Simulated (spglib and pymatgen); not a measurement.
This cell was written in a non-standard basis with a shifted origin.

```xyz
18
Lattice="3.5284 -5.5754 -3.2319 10.5853 -5.5754 -3.2319 0.0000 -11.1509 0.0000" Properties=species:S:1:pos:R:3 pbc="T T T"
Ru     4.9990   -14.5639    -2.0053
Ru     4.5029   -11.7452    -2.0053
Ru     8.2794   -13.1545    -4.4482
Ru    12.0559   -17.3206    -5.2372
Ru    11.8078   -13.1545    -4.4482
Ru    11.5598   -20.1393    -5.2372
Si     6.5152   -12.8062    -2.7570
Si    13.5721   -19.0783    -5.9889
Si     4.7003    -9.4473    -2.8369
Si     8.2288    -5.7109    -2.8369
Si     4.8015    -5.7109    -2.8369
Si     8.3300    -9.4473    -2.8369
Ti    10.0436   -15.6492    -4.2961
Ti    10.0436   -10.9766    -4.1232
Ti     6.5152    -7.6234    -3.3455
Ti     6.5152   -15.3324    -4.1232
Ti    10.0436    -7.5348    -3.3455
Ti     2.9867    -5.0844    -1.0642
```

Task: Reduce this cell to its standard setting and name the space group.

Result: Orthorhombic, point group mm2, Pearson symbol oI36; the primitive cell holds 18 atoms. Sites, in one of the equivalent choices of origin:

Space group Ima2 (No. 46); a = 7.0569 Å, b = 11.1509 Å, c = 6.4638 Å, α = 90.00°, β = 90.00°, γ = 90.00°

```tsv
atom	site	symmetry	x	y	z
Ti	4b	m..	0.2500	0.5040	0.4162
Ti	4b	m..	0.7500	0.2237	0.2692
Ti	4b	m..	0.2500	0.1953	0.2959
Si	4b	m..	0.2500	0.5312	0.0073
Si	8c	1	0.0072	0.3325	0.4949
Ru	4a	..2	0.0000	0.0000	0.2456
Ru	8c	1	0.0352	0.3736	0.1236
```

Coordinates from mp-11560 of the Materials Project (computed, not measured). Worked out with spglib and pymatgen to 0.01 Å.
